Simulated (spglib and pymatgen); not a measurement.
```cif
data_Ce6Ni3Ru9
_chemical_formula_sum 'Ce6 Ni3 Ru9'
_space_group_name_H-M_alt 'R-3m :H'
_space_group_IT_number 166
_space_group_name_Hall '-R 3 2"'
_cell_length_a 5.31265
_cell_length_b 5.31265
_cell_length_c 12.51619
_cell_angle_alpha 90.000
_cell_angle_beta 90.000
_cell_angle_gamma 120.000
loop_
_atom_site_label
_atom_site_type_symbol
_atom_site_symmetry_multiplicity
_atom_site_Wyckoff_symbol
_atom_site_fract_x
_atom_site_fract_y
_atom_site_fract_z
_atom_site_occupancy
Ce1 Ce 6 c 0.00000 0.00000 0.37534 1
Ni1 Ni 3 a 0.00000 0.00000 0.00000 1
Ru1 Ru 9 d 0.50000 0.50000 0.50000 1
```

Question: Do the factor-group analysis of the Γ-point phonons.

Answer: Point group -3m, 6 atoms in the primitive cell, 18 modes. Γ = A1g + Eg + A1u + 4A2u + 5Eu. Acoustic: A2u + Eu. IR active: 3A2u + 4Eu. Raman active: A1g + Eg. Silent: A1u. (Labels as in phonopy's character tables, standard setting.)

Structure: Materials Project mp-1226785, relaxed with DFT. Worked out with spglib and pymatgen to 0.01 Å.
